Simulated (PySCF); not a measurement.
Gas-phase reaction: 2 SiCl4 + SiF2 = SiCl2F2 + 2 SiCl3

Energies from PySCF, thermal terms from the rigid-rotor harmonic-oscillator model, ideal gas at 1 bar. † marks an energy on the PBE0/def2-TZVP geometry and frequencies; other levels use their own. 6-31G* has spherical d functions here. Open shells (unrestricted): SiCl3 (multiplicity 2); the rest are closed-shell singlets. The harmonic model lacks anharmonicity and excited electronic states, which grow with temperature; levels with a mode under 35 cm⁻¹ are left out.

ΔH° and ΔS° at 298 K: HF/6-31G* 82 kJ, 43 J/K; HF/def2-TZVP† 83 kJ, 42 J/K; M06-2X/def2-TZVP† 150 kJ, 42 J/K; PBE0/def2-SVP† 148 kJ, 42 J/K; ωB97M-V/def2-TZVP† 194 kJ, 42 J/K.

With the heat capacities included, give log10 K (1 bar) at 500, 600, 1000, 2000, 2500 K from HF/6-31G*, HF/def2-TZVP†, M06-2X/def2-TZVP†, PBE0/def2-SVP†, ωB97M-V/def2-TZVP†.


```
T (K)  HF/6-31G*  HF/def2-TZVP†  M06-2X/def2-TZVP†  PBE0/def2-SVP†  ωB97M-V/def2-TZVP†
-----  ---------  -------------  -----------------  --------------  ------------------
500         -6.3           -6.5              -13.4           -13.2               -18.0
600         -4.9           -5.1              -10.8           -10.6               -14.6
1000        -2.1           -2.2               -5.6            -5.5                -7.9
2000         0.1            0.0               -1.7            -1.7                -2.9
2500         0.5            0.4               -1.0            -0.9                -1.9
```
